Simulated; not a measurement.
Vertical ionisation energy (eV) of eight compounds of closed-shell metals: PBE beside CAM-B3LYP, computed with an electronic-structure code for isolated molecules in the bases named; differences from unrounded values. The eight are the first of their class met in an unordered collection, after screening for sound electronic states; none was chosen by its value. Functionals give these values as differences of separate SCF runs (ΔSCF), EOM-CCSD as a root; each molecule has one DFT geometry for both levels.

```tsv
molecule	basis	CAM-B3LYP	PBE	difference
Al(AsH2)(H)(OMe) (CH6AlAsO), SMILES C[O][AlH][AsH2]	def2-SVPD	9.30	8.83	-0.47
AlCl₂GeH₃, SMILES [GeH3][Al]([Cl])[Cl]	def2-SVPD	10.46	9.97	-0.49
Al(H)(Me)(Et) (C3H9Al), SMILES C[CH2][AlH][CH3]	def2-SVPD	9.54	9.07	-0.46
Ga(F)(NH2)2 (FGaH4N2), SMILES [NH2][Ga]([NH2])[F]	def2-SVPD	9.88	9.25	-0.63
Al(F)2(Cl)(SH2) (AlClF2H2S), SMILES S.[F][Al]([F])[Cl] (of its parts, which are bonded in the computed structure), neutral, multiplicity 1	def2-SVPD	11.79	11.06	-0.72
Ga(H)(OH)2(PH3) (GaH6O2P), SMILES P.[OH][GaH][OH] (of its parts, which are bonded in the computed structure), neutral, multiplicity 1	def2-SVPD	10.08	9.30	-0.78
C2H8SiZn, SMILES C[CH2][Zn][SiH3]	def2-SVPD	8.69	8.37	-0.32
Zn(NH2)(OSiH3) (H5NOSiZn), SMILES [NH2][Zn][O][SiH3]	def2-SVPD	9.77	9.01	-0.75
```

PBE lies below CAM-B3LYP in 8 and above it in 0 of the eight; the mean signed difference is -0.58 and the largest -0.78 eV.
